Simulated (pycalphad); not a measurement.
Source of the numbers: pycalphad with the COST 507 light-alloy database (1999); pressure 1 atm. The database dates from 1999; later assessments differ in places, in temperatures and in the compounds included. Amounts are mole fractions of atoms.

**Question.** Give the equilibrium state of Mn-63.4Ti (at.%) at 1127 °C.

**Answer.** BCC_A2, fraction 0.645, with 71.6 Ti at.%; BETA_TIMN, fraction 0.355, with 48.5 Ti at.%.

**Question.** Give the equilibrium state of Mn-63.4Ti (at.%) at 627 °C.

**Answer.** 
```
T = 900.00 K, P = 101325 Pa, N = 1 mol of atoms
G = -44870 J/mol, H = 15536 J/mol, S = 67.12 J/(mol K)  (SER reference)
chemical potentials (J/mol): Mn -55036, Ti -39002
phase             fraction      x(Mn)      x(Ti)
ALPHA_TIMN          0.5716     0.5000     0.5000
BCC_A2              0.4284     0.1872     0.8128
```

Database names, with the compositions (at.%) that they take in these runs: BETA_TIMN: Mn 52 Ti 48; ALPHA_TIMN: Mn 50 Ti 50. BCC_A2 is bcc.
